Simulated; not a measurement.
## armchair SiC nanoribbon (N = 6, F edges): bands by functional and under strain

Wanted: the relaxed geometry and the bands of the armchair SiC nanoribbon (N = 6, F edges).

Calculated with an electronic-structure code; DFT PBE, plane waves, PAW; relaxation of a wire's period, in the first sound run; inputs show where later runs differ.

## Step 1: Set-up

The cell holds 16 atoms: 6 Si, 6 C and 4 F. Cell: a = 17.661 Å, b = 7.000 Å, c = 5.370 Å, α = 90.0°, β = 90.0°, γ = 90.0°. Vacuum lies along a and b. The structure's axis is c.

## Step 2: Relaxing the period

Band widths follow the bond lengths, so the wire is relaxed first. The atoms and the third cell vector are free; the box across stays fixed as vacuum. A Fermi-Dirac smearing is set since the result may be a metal. The pressure printed is a third of the stress's trace over the whole box, vacuum included; only the stress along the axis is relaxed.

Contents of input.yaml:

```yaml
crystal:
  lattice:
    - [17.661, 0.0, 0.0]
    - [0.0, 7.0, 0.0]
    - [0.0, 0.0, 5.37]
  atoms:
    - { symbol: Si, position: [0.280557311, 0.5, 0.0] }
    - { symbol: Si, position: [0.456106315, 0.5, 0.0] }
    - { symbol: Si, position: [0.631655318, 0.5, 0.0] }
    - { symbol: C, position: [0.280557311, 0.5, 0.333333333] }
    - { symbol: C, position: [0.456106315, 0.5, 0.333333333] }
    - { symbol: C, position: [0.631655318, 0.5, 0.333333333] }
    - { symbol: F, position: [0.801810357, 0.5, 0.343575419] }
    - { symbol: F, position: [0.215339386, 0.5, 0.45716946] }
    - { symbol: Si, position: [0.368331813, 0.5, 0.5] }
    - { symbol: Si, position: [0.543880816, 0.5, 0.5] }
    - { symbol: Si, position: [0.71942982, 0.5, 0.5] }
    - { symbol: C, position: [0.368331813, 0.5, 0.833333333] }
    - { symbol: C, position: [0.543880816, 0.5, 0.833333333] }
    - { symbol: C, position: [0.71942982, 0.5, 0.833333333] }
    - { symbol: F, position: [0.198176774, 0.5, 0.843575419] }
    - { symbol: F, position: [0.784647745, 0.5, 0.95716946] }
kpoints:
  mp_grid: { grid: [1, 1, 15] }
scf:
  occupations: { method: fermi_dirac, width: 0.05 }
hamiltonian:
  xc: pbe
relax:
  cell: { fix: [a, b, alpha, beta, gamma] }
  max_steps: 60
```

Run with:

```console
$ dft run input.yaml --threads 4 --pin off --max-ram 16384MiB --backend cpu --events-out ev --progress --plain --runs-dir out
```

Numbers of over 12 decimals in the logs are rounded to 6 here.

What it wrote:

```text
Engine: dft, x86_64-unknown-linux-gnu
Pseudopotentials: kind: paw
Pseudopotential: Si, paw, valence charge 4, recommended cutoff 420 eV (normal), Si.paw
Pseudopotential: C, paw, valence charge 4, recommended cutoff 420 eV (normal), C.paw
Pseudopotential: F, paw, valence charge 7, recommended cutoff 420 eV (normal), F.paw
Functional definition: PBE
  parameter kappa = 0.804
  parameter beta = 0.066725
  exchange = pbe_x(kappa = kappa, mu = beta*pi^2/3)
  correlation = pbe_c(beta = beta)
Crystal: 16 atoms, lattice volume = 663.877 Å³
Basis set: ecut = 420 eV, 12941 PW (Γ), exchange–correlation on 240×96×72 points (8 copies of the dense FFT grid, shifted against one another)
Bands: 54, of which v1, the nominal top of the filled ones, is band 38 counted from 1 (37 counted from 0)
Symmetry: 4 space group operations
Space group: Pmc21 (ITA 26), of the structure as read, at distance tolerance 8.7e-5 Å
k-points: 8 of 15 (time reversal used)
Non-local potential: Si, projectors of the file, l = 0: 2, l = 1: 2, l = 2: 2
Non-local potential: C, projectors of the file, l = 0: 2, l = 1: 2, l = 2: 1
Non-local potential: F, projectors of the file, l = 0: 2, l = 1: 2, l = 2: 1
PAW form: soft (Blöchl's): semilocal exchange-correlation on the pseudo side does not see the compensation charge
PAW one-centre angular grid: Si, 110 points (default); XC on 64 Gauss nodes
PAW one-centre angular grid: C, 110 points (default); XC on 64 Gauss nodes
PAW one-centre angular grid: F, 110 points (default); XC on 64 Gauss nodes
Initial density: superposition of atomic densities (neutral atoms: chi_scale 0, normalization atom), corrected by the library's trained network
Initial wavefunctions: pseudopotential atomic-orbital guess
Functional: x = pbe(κ = 0.804, μ = 0.219515), c = pbe(β = 0.066725)
SCF iter   1: F=—  HF=-8546.745270 eV  |F-HF|=—  |Δ(HF+E_count)|=         —  Δρ=3.71e-3  dr2=9.45e-2  ethr=1.77e-3  ⟨swp⟩=9.1  Hψ=2484  notcnv=0  defer=8
preconditioner: auto → Resta (q_TF=auto, 1.901 Å⁻¹)  ε∞=2.3  [insulator: Δε(μ)=2.242 eV  Ē_g=10.240 eV  σ=0.050 eV  W_gap=1.00  n_scr=80 (ndim 8)  ℏωp=11.9 eV  f_vac=0.588  D(μ)=0.00/eV (n_scr^D=0)  ε∞_Penn≈2.3  vacuum switching on, ρ_ref=7.6e-3 e/Å³]
SCF iter   2: F=—  HF=-8546.739021 eV  |F-HF|=—  |Δ(HF+E_count)|=   6.25e-3  Δρ=1.98e-3  dr2=1.85e-2  ethr=1.24e-4  ⟨swp⟩=2.4  Hψ=770  notcnv=0  defer=80
SCF iter   3: F=—  HF=-8546.741072 eV  |F-HF|=—  |Δ(HF+E_count)|=   2.05e-3  Δρ=8.01e-4  dr2=4.70e-3  ethr=2.44e-5  ⟨swp⟩=2.0  Hψ=613  notcnv=0  defer=80
SCF iter   4: F=—  HF=-8546.743276 eV  |F-HF|=—  |Δ(HF+E_count)|=   2.20e-3  Δρ=1.95e-4  dr2=6.31e-4  ethr=6.18e-6  ⟨swp⟩=2.0  Hψ=576  notcnv=0  defer=80
SCF iter   5: F=—  HF=-8546.743245 eV  |F-HF|=—  |Δ(HF+E_count)|=   3.09e-5  Δρ=9.71e-5  dr2=5.12e-5  ethr=8.30e-7  ⟨swp⟩=2.0  Hψ=602  notcnv=0  defer=80
SCF iter   6: F=—  HF=-8546.743911 eV  |F-HF|=—  |Δ(HF+E_count)|=   6.66e-4  Δρ=4.93e-5  dr2=1.21e-5  ethr=6.73e-8  ⟨swp⟩=2.0  Hψ=708  notcnv=0  defer=80
SCF iter   7: F=—  HF=-8546.743914 eV  |F-HF|=—  |Δ(HF+E_count)|=   3.06e-6  Δρ=1.09e-5  dr2=6.66e-7  ethr=1.60e-8  ⟨swp⟩=2.0  Hψ=640  notcnv=0  defer=80
SCF iter   8: F=—  HF=-8546.743915 eV  |F-HF|=—  |Δ(HF+E_count)|=   3.57e-7  Δρ=5.69e-6  dr2=1.60e-7  ethr=1.32e-10  ⟨swp⟩=5.0  Hψ=1608  notcnv=0
SCF iter   9: F=-8546.743915 eV  HF=-8546.743915 eV  |F-HF|=9.46e-9  |Δ(HF+E_count)|=   1.71e-8  Δρ=1.31e-6  dr2=7.43e-9  ethr=1.32e-10  ⟨swp⟩=5.0  Hψ=1491  notcnv=0
SCF 1 converged in 9 iterations: F = -8546.743915 eV  dr2 = 7.43e-9
  greatest PAW one-centre occupation: 0.934 electrons in one spin orbital (limit 2), on the F atom at site 15 (counted from 0), in its partial waves of l = 0
relax step   1: F+E_penalty+E_count = -8546.74391475 eV  Δ(F+E_penalty+E_count) = +0.000e0 eV  max|allowed force component| = 2.983e0 eV/Å  Δτ_max = 0.0000 Å  P = +0.231 GPa  Ω = 663.877 Å³  fix = [a, b, alpha, beta, gamma]  reactions: a -1.236, b +0.275 GPa  (9 SCF iters, dr2 threshold 1.00e-7 eV, accepted)
Crystal: 16 atoms, lattice volume = 674.639 Å³
Basis set: ecut = 420 eV, 13155 PW (Γ), exchange–correlation on 240×96×72 points (8 copies of the dense FFT grid, shifted against one another)
Initial density: handed on by an earlier stage of this run
Initial wavefunctions: those handed on with the density
iter 1 solved again at ethr=4.26e-4 eV; its pass at ethr=3.10e-3 eV (dr2=3.23e-1 eV) is discarded
SCF iter   1: F=—  HF=-8547.611239 eV  |F-HF|=—  |Δ(HF+E_count)|=         —  Δρ=1.17e-2  dr2=3.24e-1  ethr=4.26e-4  ⟨swp⟩=2.9  Hψ=2308  notcnv=0
preconditioner: auto → Resta (q_TF=auto, 1.896 Å⁻¹)  ε∞=2.3  [insulator: Δε(μ)=2.093 eV  Ē_g=10.243 eV  σ=0.050 eV  W_gap=1.00  n_scr=80 (ndim 8)  ℏωp=11.8 eV  f_vac=0.594  D(μ)=0.00/eV (n_scr^D=0)  ε∞_Penn≈2.3  vacuum switching on, ρ_ref=7.6e-3 e/Å³]
SCF iter   2: F=—  HF=-8547.556492 eV  |F-HF|=—  |Δ(HF+E_count)|=   5.47e-2  Δρ=5.68e-3  dr2=7.33e-2  ethr=4.26e-4  ⟨swp⟩=3.5  Hψ=796  notcnv=0
SCF iter   3: F=—  HF=-8547.557136 eV  |F-HF|=—  |Δ(HF+E_count)|=   6.44e-4  Δρ=2.45e-3  dr2=3.06e-2  ethr=9.64e-5  ⟨swp⟩=2.2  Hψ=840  notcnv=0  defer=76
SCF iter   4: F=—  HF=-8547.550680 eV  |F-HF|=—  |Δ(HF+E_count)|=   6.46e-3  Δρ=4.11e-4  dr2=6.49e-4  ethr=4.03e-5  ⟨swp⟩=2.0  Hψ=686  notcnv=0  defer=76
SCF iter   5: F=—  HF=-8547.551022 eV  |F-HF|=—  |Δ(HF+E_count)|=   3.42e-4  Δρ=1.49e-4  dr2=1.34e-4  ethr=8.54e-7  ⟨swp⟩=2.0  Hψ=663  notcnv=0  defer=52
SCF iter   6: F=—  HF=-8547.551024 eV  |F-HF|=—  |Δ(HF+E_count)|=   1.86e-6  Δρ=4.06e-5  dr2=9.21e-6  ethr=1.76e-7  ⟨swp⟩=2.0  Hψ=614  notcnv=0  defer=52
SCF iter   7: F=-8547.551026 eV  HF=-8547.551026 eV  |F-HF|=9.34e-8  |Δ(HF+E_count)|=   1.77e-6  Δρ=1.79e-5  dr2=1.48e-6  ethr=2.11e-9  ⟨swp⟩=5.0  Hψ=1620  notcnv=0
SCF 2 converged in 7 iterations: F = -8547.551026 eV  dr2 = 1.48e-6
  greatest PAW one-centre occupation: 0.933 electrons in one spin orbital (limit 2), on the F atom at site 14 (counted from 0), in its partial waves of l = 0
relax step   2: F+E_penalty+E_count = -8547.55102563 eV  Δ(F+E_penalty+E_count) = -8.071e-1 eV  max|allowed force component| = 1.392e0 eV/Å  Δτ_max = 0.1744 Å  P = -0.186 GPa  Ω = 674.639 Å³  energy of the carried Pulay correction = -8.157e-3 eV  fix = [a, b, alpha, beta, gamma]  reactions: a -0.764, b +0.255 GPa  (7 SCF iters, dr2 threshold 1.60e-6 eV, accepted)
Crystal: 16 atoms, lattice volume = 675.082 Å³
Basis set: ecut = 420 eV, 13171 PW (Γ), exchange–correlation on 240×96×72 points (8 copies of the dense FFT grid, shifted against one another)
[...]
relax step   4: F+E_penalty+E_count = -8547.76399751 eV  Δ(F+E_penalty+E_count) = -7.648e-2 eV  max|allowed force component| = 8.869e-2 eV/Å  Δτ_max = 0.0991 Å  P = +0.096 GPa  Ω = 677.613 Å³  energy of the carried Pulay correction = -1.039e-2 eV  fix = [a, b, alpha, beta, gamma]  reactions: a +0.052, b +0.247 GPa  (7 SCF iters, dr2 threshold 1.60e-6 eV, accepted)
[...]
relax step   5: F+E_penalty+E_count = -8547.76518561 eV  Δ(F+E_penalty+E_count) = -1.188e-3 eV  max|allowed force component| = 2.069e-2 eV/Å  Δτ_max = 0.0059 Å  P = +0.094 GPa  Ω = 677.542 Å³  energy of the carried Pulay correction = -1.034e-2 eV  fix = [a, b, alpha, beta, gamma]  reactions: a +0.036, b +0.247 GPa  (5 SCF iters, dr2 threshold 4.92e-7 eV, accepted)
[...]
relax step   6: F+E_penalty+E_count = -8547.76530858 eV  Δ(F+E_penalty+E_count) = -1.230e-4 eV  max|allowed force component| = 3.600e-3 eV/Å  Δτ_max = 0.0018 Å  P = +0.084 GPa  Ω = 677.442 Å³  energy of the carried Pulay correction = -1.026e-2 eV  fix = [a, b, alpha, beta, gamma]  reactions: a +0.003, b +0.247 GPa  (6 SCF iters, dr2 threshold 2.68e-8 eV, accepted)
[...]
relax step   7: F+E_penalty+E_count = -8547.77876624 eV  Δ(F+E_penalty+E_count) = -1.346e-2 eV  max|allowed force component| = 2.936e-3 eV/Å  Δτ_max = 0.0000 Å  P = +0.119 GPa  Ω = 677.442 Å³  fix = [a, b, alpha, beta, gamma]  reactions: a +0.004, b +0.279 GPa  stress off target by 7.55e-2 GPa on what of the cell is left free  SCF on the basis re-selected at this cell (its energy is not comparable with the rows above)  (7 SCF iters)
[...]
relax step   8: F+E_penalty+E_count = -8547.77851849 eV  Δ(F+E_penalty+E_count) = +2.477e-4 eV  max|allowed force component| = 2.515e-3 eV/Å  Δτ_max = 0.0015 Å  P = +0.095 GPa  Ω = 677.889 Å³  energy of the carried Pulay correction = -3.520e-4 eV  fix = [a, b, alpha, beta, gamma]  reactions: a +0.005, b +0.278 GPa  (6 SCF iters, dr2 threshold 1.42e-8 eV, accepted)
iter 1 solved again at ethr=4.68e-7 eV; its pass at ethr=3.10e-3 eV (dr2=3.56e-4 eV) is discarded
SCF iter   1: F=—  HF=-8547.778548 eV  |F-HF|=—  |Δ(HF+E_count)|=         —  Δρ=7.52e-6  dr2=3.45e-8  ethr=4.68e-7  ⟨swp⟩=3.9  Hψ=3703  notcnv=0
eigensolver tolerance schedule: the retry pair's looser diagonalisation over-reported the residual by 10321.29 of it (diagonalisation noise at an unbounded share of the residual, at the tolerance the schedule requests for it); recorded, not acted on — ethr = c·dr2/N_el stays at c = 1.0e-1
preconditioner: auto → Resta (q_TF=auto, 1.895 Å⁻¹)  ε∞=2.3  [insulator: Δε(μ)=2.001 eV  Ē_g=10.273 eV  σ=0.050 eV  W_gap=1.00  n_scr=80 (ndim 8)  ℏωp=11.8 eV  f_vac=0.594  D(μ)=0.00/eV (n_scr^D=0)  ε∞_Penn≈2.3  vacuum switching on, ρ_ref=7.7e-3 e/Å³]
SCF iter   2: F=—  HF=-8547.778842 eV  |F-HF|=—  |Δ(HF+E_count)|=   2.95e-4  Δρ=4.04e-6  dr2=1.49e-8  ethr=4.54e-11  ⟨swp⟩=4.4  Hψ=1268  notcnv=0
SCF iter   3: F=—  HF=-8547.778858 eV  |F-HF|=—  |Δ(HF+E_count)|=   1.52e-5  Δρ=2.23e-6  dr2=3.05e-9  ethr=1.96e-11  ⟨swp⟩=2.0  Hψ=656  notcnv=0
SCF iter   4: F=—  HF=-8547.778867 eV  |F-HF|=—  |Δ(HF+E_count)|=   8.95e-6  Δρ=6.17e-7  dr2=5.42e-10  ethr=4.01e-12  ⟨swp⟩=2.1  Hψ=763  notcnv=0
SCF iter   5: F=—  HF=-8547.778868 eV  |F-HF|=—  |Δ(HF+E_count)|=   1.20e-6  Δρ=1.46e-7  dr2=1.68e-10  ethr=1.00e-12  ⟨swp⟩=6.0  Hψ=1740  notcnv=0
SCF iter   6: F=-8547.778868 eV  HF=-8547.778868 eV  |F-HF|=3.14e-9  |Δ(HF+E_count)|=   3.86e-8  Δρ=3.07e-8  dr2=6.55e-12  ethr=1.00e-12  ⟨swp⟩=5.0  Hψ=1433  notcnv=0
SCF 9 converged in 6 iterations: F = -8547.778868 eV  dr2 = 6.55e-12
relax step   9: F+E_penalty+E_count = -8547.77886783 eV  Δ(F+E_penalty+E_count) = -3.493e-4 eV  max|allowed force component| = 2.547e-3 eV/Å  Δτ_max = 0.0000 Å  P = +0.095 GPa  Ω = 677.889 Å³  fix = [a, b, alpha, beta, gamma]  reactions: a +0.005, b +0.278 GPa  stress off target by 2.63e-3 GPa on what of the cell is left free  SCF on the basis re-selected at this cell (its energy is not comparable with the rows above)  (6 SCF iters)
basis re-selected at this cell: Δ(F+E_penalty+E_count) = -3.493e-4 eV, ΔP = +0.000 GPa vs the last step (what re-selecting the basis moved, of the pressure what is left beyond the Pulay correction that the steps carried, after the strain that the cell walked since its last selection, with what the two solves' SCF thresholds leave and, on support functions, any second-order correction that the steps lacked; it is no m [...]
SCF converged after 6 iterations
Free energy (F): -8547.778868 eV
Harris-Foulkes:  -8547.778868 eV  (|F-HF|=3.14e-9)
Internal energy: -8547.778868 eV  (E = F + TS)
E sigma→0 (E₀):  -8547.778868 eV
Fermi energy:    -0.942948 eV
--- Per-component energies (eV) ---
  E_band       = -764.869479
  E_kinetic    = 1609.842435
  E_local      = -10837.977959  (includes V_loc(G=0)·N_el)
  E_nonlocal   = 608.007270
  E_hartree    = 4607.172436
  E_xc         = -934.679240
  E_vxc        = -1040.956033  (∫ρ·V_xc dr)
  E_paw        = -4473.564464  (= ΣΔE_a)
  E_vpaw       = -318.138499  (= ΣTr[D̂ρ^β])
  E_aug_tail   = 0.008303  (compensation charges beyond the density's cutoff)
  E_ewald      = 873.412352
  E_smearing   = -0.000000  (= −TS)
  E_closure    = -0.000000  (closes the sum)
  Σ components = -8547.778868   (vs F -8547.778868, Δ=0.00e0)
--- Forces (eV/Å), atoms counted from 1 ---
  atom   1  Si     0.00254714     0.00000000    -0.00214174
  atom   2  Si     0.00081566     0.00000000    -0.00235825
  atom   3  Si    -0.00016033     0.00000000    -0.00111478
  atom   4  C     -0.00131052     0.00000000     0.00131710
  atom   5  C     -0.00016335     0.00000000     0.00245164
  atom   6  C      0.00019951     0.00000000     0.00113186
  atom   7  F      0.00134916     0.00000000     0.00071634
  atom   8  F     -0.00097793     0.00000000     0.00000699
  atom   9  Si     0.00016033     0.00000000    -0.00111478
  atom  10  Si    -0.00081566     0.00000000    -0.00235825
  atom  11  Si    -0.00254714     0.00000000    -0.00214174
  atom  12  C     -0.00019951     0.00000000     0.00113186
  atom  13  C      0.00016335     0.00000000     0.00245164
  atom  14  C      0.00131052     0.00000000     0.00131710
  atom  15  F     -0.00134916     0.00000000     0.00071634
  atom  16  F      0.00097793     0.00000000     0.00000699
  max |Σ_I F_I| component: 1.83e-5 eV/Å
--- Stress (GPa, compression-positive) ---
        0.004974       0.000000       0.000000
        0.000000       0.278445       0.000000
        0.000000       0.000000       0.002631
  P = ⅓ Tr σ = 0.0953 GPa (0.953 kbar)
--- Relaxed structure (7 steps of the walk, 7 accepted, 2 SCFs on fresh bases) ---
  F+E_penalty+E_count = -8547.77886783 eV   max|allowed force component| = 2.547e-3 eV/Å   (the final SCF, on the basis selected at the relaxed cell)
  cell:  # Å, volume = 677.8891 Å³
    - [17.661, 0.0, 0.0]
    - [0.0, 7.0, 0.0]
    - [0.0, 0.0, 5.483342]
  atoms:
    - { symbol: Si, position: [0.286827, 0.5, 0.0059582] }
    - { symbol: Si, position: [0.456984, 0.5, -0.00417424] }
    - { symbol: Si, position: [0.629966, 0.5, -0.00184277] }
    - { symbol: C, position: [0.284219, 0.5, 0.326632] }
    - { symbol: C, position: [0.456411, 0.5, 0.324622] }
    - { symbol: C, position: [0.630231, 0.5, 0.326433] }
    - { symbol: F, position: [0.795787, 0.5, 0.391597] }
    - { symbol: F, position: [0.213526, 0.5, 0.431519] }
    - { symbol: Si, position: [0.370022, 0.5, 0.498157] }
    - { symbol: Si, position: [0.543003, 0.5, 0.495826] }
    - { symbol: Si, position: [0.713160, 0.5, 0.505958] }
    - { symbol: C, position: [0.369756, 0.5, 0.826433] }
    - { symbol: C, position: [0.543576, 0.5, 0.824622] }
    - { symbol: C, position: [0.715768, 0.5, 0.826632] }
    - { symbol: F, position: [0.204200, 0.5, 0.891597] }
    - { symbol: F, position: [0.786461, 0.5, 0.931519] }
```

Wall time 60 s (4 threads of AMD EPYC 7R13 (Zen 3), shared host); peak memory 1.2 GiB; 3.6 min of CPU time.

The steps of the relaxation:

| step | energy less that of the first step (eV) | largest force component (eV/Å) | pressure (GPa) | volume (Å³) |
| --- | --- | --- | --- | --- |
| 1 | 0.0000 | 2.9830 | 0.23 | 663.88 |
| 2 | -0.8071 | 1.3924 | -0.19 | 674.64 |
| 3 | -0.9436 | 0.5807 | 0.02 | 675.08 |
| 4 | -1.0201 | 0.0887 | 0.10 | 677.61 |
| 5 | -1.0213 | 0.0207 | 0.09 | 677.54 |
| 6 | -1.0214 | 0.0036 | 0.08 | 677.44 |
| 7* | -1.0349 | 0.0029 | 0.12 | 677.44 |
| 8 | -1.0346 | 0.0025 | 0.09 | 677.89 |
| 9* | -1.0350 | 0.0025 | 0.10 | 677.89 |

Relaxation steps marked * repeat the geometry before them on a plane-wave basis chosen anew for their cell, so energy and pressure can jump there.

Forces are held to the 4 operations that the run works with; a distortion that breaks them can't arise in this run.

| cell as run | before | after | change |
| --- | --- | --- | --- |
| c (Å) | 5.370 | 5.483 | +2.1 % |

The atoms that moved most (Å, along periodic axes as changes of fractional coordinates times the final cell, across vacuum about the mean position):

| atom | dx | dy | dz | length |
| --- | --- | --- | --- | --- |
| F7 | -0.106 | 0.000 | 0.263 | 0.284 |
| F15 | 0.106 | 0.000 | 0.263 | 0.284 |
| F16 | 0.032 | 0.000 | -0.141 | 0.144 |
| F8 | -0.032 | 0.000 | -0.141 | 0.144 |
| Si1 | 0.111 | 0.000 | 0.033 | 0.115 |
| Si11 | -0.111 | 0.000 | 0.033 | 0.115 |
| C4 | 0.065 | 0.000 | -0.037 | 0.074 |
| C14 | -0.065 | 0.000 | -0.037 | 0.074 |

Final coordinates:

```cif
data_structure
_symmetry_space_group_name_H-M 'P 1'
_symmetry_Int_Tables_number 1
_cell_length_a 17.6610
_cell_length_b 7.0000
_cell_length_c 5.4833
_cell_angle_alpha 90.000
_cell_angle_beta 90.000
_cell_angle_gamma 90.000
_cell_volume 677.89
loop_
_atom_site_label
_atom_site_type_symbol
_atom_site_fract_x
_atom_site_fract_y
_atom_site_fract_z
_atom_site_occupancy
Si1 Si 0.28683 0.50000 0.00596 1
Si2 Si 0.45698 0.50000 0.99583 1
Si3 Si 0.62997 0.50000 0.99816 1
C4 C 0.28422 0.50000 0.32663 1
C5 C 0.45641 0.50000 0.32462 1
C6 C 0.63023 0.50000 0.32643 1
F7 F 0.79579 0.50000 0.39160 1
F8 F 0.21353 0.50000 0.43152 1
Si9 Si 0.37002 0.50000 0.49816 1
Si10 Si 0.54300 0.50000 0.49583 1
Si11 Si 0.71316 0.50000 0.50596 1
C12 C 0.36976 0.50000 0.82643 1
C13 C 0.54358 0.50000 0.82462 1
C14 C 0.71577 0.50000 0.82663 1
F15 F 0.20420 0.50000 0.89160 1
F16 F 0.78646 0.50000 0.93152 1
```

Numbers from this step:

* cell length along the wire: 5.483 Å

The cell's length comes to 5.483 Å with spin left out.

(Part 1 of 4 ends here.)

[Logs are printed without paths, hosts, clocks, repeated set-up lines and the standing remarks that a program may print on its own settings, such as how far it seeks lower states.]

[Hosts, paths, dates, database ids (printed as entryN), source tags and the programs' standing remarks are cut or masked in the printed files.]
